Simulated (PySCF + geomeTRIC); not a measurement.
Calculation: BP86-D3(BJ)/def2-SVP (PySCF + geomeTRIC). fastk is a local helper that only speeds up exchange builds. No frequencies were computed at this level.

```python
import json, numpy as np
from pyscf import gto, dft
from fastk import lowrank_exchange
atoms = """
Nb    -0.190220     0.030514    -0.197126
O      0.516777     0.193719     1.577593
H      0.835249    -0.518329     2.142917
O      0.980825     0.131367    -1.708427
H      1.262606     0.911099    -2.198387
O     -0.407226     1.820587    -0.195815
H     -0.438610     2.759321     0.002374
O     -2.066014    -0.239220    -0.461494
H     -2.760768     0.420892    -0.557098
O      0.030560    -1.740788    -0.186634
H      0.073491    -2.682689    -0.363856
"""
def scf(charge, spin, dm0=None):
    mol = gto.M(atom=atoms, basis='def2-svp', ecp={'Nb': 'def2-svp'}, charge=charge, spin=spin, verbose=3, max_memory=10080)
    mf = dft.KS(mol, xc='bp86').density_fit(auxbasis="def2-universal-jkfit")
    mf.disp = 'd3bj'
    mf.grids.level = 3
    mf.conv_tol = 1e-8
    mf.max_cycle = 120
    mf.level_shift = 0.25
    mf.kernel(dm0)
    if not mf.converged:
        mf = mf.newton().run(mf.mo_coeff, mf.mo_occ).undo_soscf()
    return mf
mf = scf(0, 0)
from pyscf.geomopt.geometric_solver import kernel as optimize
path = []
done, mol = optimize(mf, maxsteps=120, assert_convergence=False, callback=lambda env: path.append((env["energy"], bool(env["g_scanner"].converged))))
res = dict(converged=bool(done and path[-1][1]), energy=path[-1][0], path=[e for e, c in path], xyz=mol.atom_coords(unit="Angstrom").tolist(), nao=mol.nao)
json.dump(res, open("result.json", "w"))
```

Output:

```
converged SCF energy = -436.148559323215
Geometry optimization cycle 1
converged SCF energy = -436.148559320133
cycle 1: E = -436.14855932  dE = -436.149  norm(grad) = 0.111208
Geometry optimization cycle 2
converged SCF energy = -436.161540513526
cycle 2: E = -436.161540514  dE = -0.0129812  norm(grad) = 0.0477039
Geometry optimization cycle 3
converged SCF energy = -436.16630594989
cycle 3: E = -436.16630595  dE = -0.00476544  norm(grad) = 0.0172786
Geometry optimization cycle 4
converged SCF energy = -436.1673022745
cycle 4: E = -436.167302274  dE = -0.000996325  norm(grad) = 0.00904477
Geometry optimization cycle 5
converged SCF energy = -436.16770235114
cycle 5: E = -436.167702351  dE = -0.000400077  norm(grad) = 0.00717624
Geometry optimization cycle 6
converged SCF energy = -436.167906668411
cycle 6: E = -436.167906668  dE = -0.000204317  norm(grad) = 0.00387665
Geometry optimization cycle 7
converged SCF energy = -436.167997220271
cycle 7: E = -436.16799722  dE = -9.05519e-05  norm(grad) = 0.00134548
Geometry optimization cycle 8
converged SCF energy = -436.168011944277
cycle 8: E = -436.168011944  dE = -1.4724e-05  norm(grad) = 0.00127696
Geometry optimization cycle 9
converged SCF energy = -436.16834997229
cycle 9: E = -436.168349972  dE = -0.000338028  norm(grad) = 0.00860628
Geometry optimization cycle 10
converged SCF energy = -436.164102866779
cycle 10: E = -436.164102867  dE = 0.00424711  norm(grad) = 0.0359554
Geometry optimization cycle 11
converged SCF energy = -436.168541993981
cycle 11: E = -436.168541994  dE = -0.00443913  norm(grad) = 0.0182759
Geometry optimization cycle 12
converged SCF energy = -436.169010324227
cycle 12: E = -436.169010324  dE = -0.00046833  norm(grad) = 0.0100025
Geometry optimization cycle 13
converged SCF energy = -436.16959975634
cycle 13: E = -436.169599756  dE = -0.000589432  norm(grad) = 0.00376935
Geometry optimization cycle 14
converged SCF energy = -436.169802285247
cycle 14: E = -436.169802285  dE = -0.000202529  norm(grad) = 0.00538806
Geometry optimization cycle 15
converged SCF energy = -436.169934374385
cycle 15: E = -436.169934374  dE = -0.000132089  norm(grad) = 0.00418198
Geometry optimization cycle 16
converged SCF energy = -436.170041080018
cycle 16: E = -436.17004108  dE = -0.000106706  norm(grad) = 0.0028767
Geometry optimization cycle 17
converged SCF energy = -436.170229964282
cycle 17: E = -436.170229964  dE = -0.000188884  norm(grad) = 0.00264626
Geometry optimization cycle 18
converged SCF energy = -436.170248406614
cycle 18: E = -436.170248407  dE = -1.84423e-05  norm(grad) = 0.00182367
Geometry optimization cycle 19
converged SCF energy = -436.170260031408
cycle 19: E = -436.170260031  dE = -1.16248e-05  norm(grad) = 0.000772262
Geometry optimization cycle 20
converged SCF energy = -436.170263912011
cycle 20: E = -436.170263912  dE = -3.8806e-06  norm(grad) = 0.000754925
Geometry optimization cycle 21
converged SCF energy = -436.170264267768
cycle 21: E = -436.170264268  dE = -3.55757e-07  norm(grad) = 0.000950378
Geometry optimization cycle 22
converged SCF energy = -436.170264447951
cycle 22: E = -436.170264448  dE = -1.80183e-07  norm(grad) = 0.000804007
Geometry optimization cycle 23
converged SCF energy = -436.170266387998
cycle 23: E = -436.170266388  dE = -1.94005e-06  norm(grad) = 0.00047603
Geometry optimization cycle 24
converged SCF energy = -436.170267539899
cycle 24: E = -436.17026754  dE = -1.1519e-06  norm(grad) = 0.000280099
Geometry optimization cycle 25
converged SCF energy = -436.170268289024
cycle 25: E = -436.170268289  dE = -7.49125e-07  norm(grad) = 0.000250132
<class 'geometric.internal.Distance'> : 10
<class 'geometric.internal.Angle'> : 8
<class 'geometric.internal.LinearAngle'> : 6
<class 'geometric.internal.OutOfPlane'> : 4
<class 'geometric.internal.Dihedral'> : 12
<class 'geometric.internal.TranslationX'> : 1
<class 'geometric.internal.TranslationY'> : 1
<class 'geometric.internal.TranslationZ'> : 1
<class 'geometric.internal.RotationA'> : 1
<class 'geometric.internal.RotationB'> : 1
<class 'geometric.internal.RotationC'> : 1
Step    0 : Gradient = 3.353e-02/7.770e-02 (rms/max) Energy = -436.1485593201
Step    1 : Displace = 1.098e-01/1.909e-01 (rms/max) Trust = 1.000e-01 (=) Grad = 1.438e-02/3.016e-02 (rms/max) E (change) = -436.1615405135 (-1.298e-02) Quality = 0.454
Step    2 : Displace = 4.511e-02/6.531e-02 (rms/max) Trust = 1.000e-01 (=) Grad = 5.210e-03/1.036e-02 (rms/max) E (change) = -436.1663059499 (-4.765e-03) Quality = 1.232
Step    3 : Displace = 2.450e-02/4.079e-02 (rms/max) Trust = 1.414e-01 (+) Grad = 2.727e-03/3.804e-03 (rms/max) E (change) = -436.1673022745 (-9.963e-04) Quality = 1.083
Step    4 : Displace = 2.226e-02/3.897e-02 (rms/max) Trust = 2.000e-01 (+) Grad = 2.164e-03/3.727e-03 (rms/max) E (change) = -436.1677023511 (-4.001e-04) Quality = 1.521
Step    5 : Displace = 3.569e-02/6.441e-02 (rms/max) Trust = 2.828e-01 (+) Grad = 1.169e-03/2.345e-03 (rms/max) E (change) = -436.1679066684 (-2.043e-04) Quality = 0.536
Step    6 : Displace = 1.170e-02/1.733e-02 (rms/max) Trust = 2.828e-01 (=) Grad = 4.057e-04/6.754e-04 (rms/max) E (change) = -436.1679972203 (-9.055e-05) Quality = 0.980
Step    7 : Displace = 3.729e-03/9.458e-03 (rms/max) Trust = 3.000e-01 (+) Grad = 3.850e-04/8.308e-04 (rms/max) E (change) = -436.1680119443 (-1.472e-05) Quality = 1.723
Step    8 : Displace = 9.726e-02/2.504e-01 (rms/max) Trust = 3.000e-01 (=) Grad = 2.595e-03/4.809e-03 (rms/max) E (change) = -436.1683499723 (-3.380e-04) Quality = 1.544
Step    9 : Displace = 3.176e-01/8.645e-01 (rms/max) Trust = 3.000e-01 (=) Grad = 1.084e-02/2.112e-02 (rms/max) E (change) = -436.1641028668 (+4.247e-03) Quality = -4.926
Step   10 : Displace = 1.544e-01/4.079e-01 (rms/max) Trust = 1.500e-01 (x) Grad = 5.510e-03/1.145e-02 (rms/max) E (change) = -436.1685419940 (-1.920e-04) Quality = 0.356
Step   11 : Displace = 5.360e-02/1.452e-01 (rms/max) Trust = 1.500e-01 (=) Grad = 3.016e-03/5.769e-03 (rms/max) E (change) = -436.1690103242 (-4.683e-04) Quality = 1.181
Step   12 : Displace = 4.957e-02/1.125e-01 (rms/max) Trust = 2.121e-01 (+) Grad = 1.137e-03/1.703e-03 (rms/max) E (change) = -436.1695997563 (-5.894e-04) Quality = 1.496
Step   13 : Displace = 6.765e-02/1.570e-01 (rms/max) Trust = 3.000e-01 (+) Grad = 1.625e-03/3.496e-03 (rms/max) E (change) = -436.1698022852 (-2.025e-04) Quality = 0.775
Step   14 : Displace = 2.841e-02/7.725e-02 (rms/max) Trust = 3.000e-01 (=) Grad = 1.261e-03/2.269e-03 (rms/max) E (change) = -436.1699343744 (-1.321e-04) Quality = 1.039
Step   15 : Displace = 1.266e-02/2.584e-02 (rms/max) Trust = 3.000e-01 (=) Grad = 8.674e-04/1.507e-03 (rms/max) E (change) = -436.1700410800 (-1.067e-04) Quality = 1.724
Step   16 : Displace = 5.946e-02/1.291e-01 (rms/max) Trust = 3.000e-01 (=) Grad = 7.979e-04/1.785e-03 (rms/max) E (change) = -436.1702299643 (-1.889e-04) Quality = 0.964
Step   17 : Displace = 5.848e-03/9.395e-03 (rms/max) Trust = 3.000e-01 (=) Grad = 5.499e-04/1.271e-03 (rms/max) E (change) = -436.1702484066 (-1.844e-05) Quality = 1.230
Step   18 : Displace = 5.225e-03/1.081e-02 (rms/max) Trust = 3.000e-01 (=) Grad = 2.328e-04/3.834e-04 (rms/max) E (change) = -436.1702600314 (-1.162e-05) Quality = 0.992
Step   19 : Displace = 4.519e-03/1.114e-02 (rms/max) Trust = 3.000e-01 (=) Grad = 2.276e-04/4.435e-04 (rms/max) E (change) = -436.1702639120 (-3.881e-06) Quality = 0.550
Step   20 : Displace = 4.035e-03/6.770e-03 (rms/max) Trust = 3.000e-01 (=) Grad = 2.865e-04/7.132e-04 (rms/max) E (change) = -436.1702642678 (-3.558e-07) Quality = 0.059
Step   21 : Displace = 1.982e-03/3.722e-03 (rms/max) Trust = 2.018e-03 (-) Grad = 2.424e-04/5.876e-04 (rms/max) E (change) = -436.1702644480 (-1.802e-07) Quality = 0.041
Step   22 : Displace = 9.900e-04/1.401e-03 (rms/max) Trust = 9.912e-04 (-) Grad = 1.435e-04/2.719e-04 (rms/max) E (change) = -436.1702663880 (-1.940e-06) Quality = 0.636
Step   23 : Displace = 9.018e-04/1.422e-03 (rms/max) Trust = 9.912e-04 (=) Grad = 8.445e-05/1.122e-04 (rms/max) E (change) = -436.1702675399 (-1.152e-06) Quality = 0.467
Step   24 : Displace = 9.964e-04/1.545e-03 (rms/max) Trust = 9.912e-04 (=) Grad = 7.542e-05/1.517e-04 (rms/max) E (change) = -436.1702682890 (-7.491e-07) Quality = 0.181
Converged! =D
```

Cost: very roughly 12 core-minutes.
